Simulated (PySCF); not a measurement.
Gas-phase reaction: SnCl₂ + 5 F → SnF₃ + 2 ClF

Energies from PySCF, thermal terms from the rigid-rotor harmonic-oscillator model, ideal gas at 1 bar. † marks an energy on the PBE0/def2-TZVP geometry and frequencies. MP2 freezes the core. Open shells (unrestricted): F (multiplicity 2, electronic degeneracy 6), SnF₃ (multiplicity 2); the rest are closed-shell singlets. Spin-orbit splitting is ignored; it lowers the true energy and changes the entropy of F. B3LYP is the form with VWN-RPA correlation. Sn: scalar-relativistic def2 core potential, no spin-orbit coupling. SnF₃: computed as isolated molecules; such fragments, hydroxides, amides, oligomers or adducts are transient or little studied in the gas. MP2 isn't extrapolated to the basis-set limit; its ΔH°(298 K) is -925.7 kJ in def2-SVP and -1026.2 kJ in def2-TZVPP. The harmonic model lacks anharmonicity and excited electronic states, which grow with temperature; levels with a mode under 35 cm⁻¹ are left out. Soft modes under 120 cm⁻¹ make the harmonic entropy rough for SnCl₂.

ΔH° and ΔS° at 298 K: B3LYP/def2-TZVP† -973 kJ, -357 J/K; HF/def2-TZVP† -316 kJ, -357 J/K; MP2/def2-SVP† -926 kJ, -357 J/K; PBE/def2-TZVP† -1110 kJ, -357 J/K.

Problem. With the heat capacities included, give log10 K (1 bar) at 500, 600, 1000, 1200, 1400 K from B3LYP/def2-TZVP†, HF/def2-TZVP†, MP2/def2-SVP†, PBE/def2-TZVP†.

Solution. 
| T (K) | B3LYP/def2-TZVP† | HF/def2-TZVP† | MP2/def2-SVP† | PBE/def2-TZVP† |
|---|---|---|---|---|
| 500 | 82.8 | 14.3 | 77.9 | 97.2 |
| 600 | 65.8 | 8.7 | 61.7 | 77.8 |
| 1000 | 31.7 | -2.6 | 29.2 | 38.9 |
| 1200 | 23.1 | -5.4 | 21.1 | 29.1 |
| 1400 | 17.0 | -7.5 | 15.3 | 22.2 |
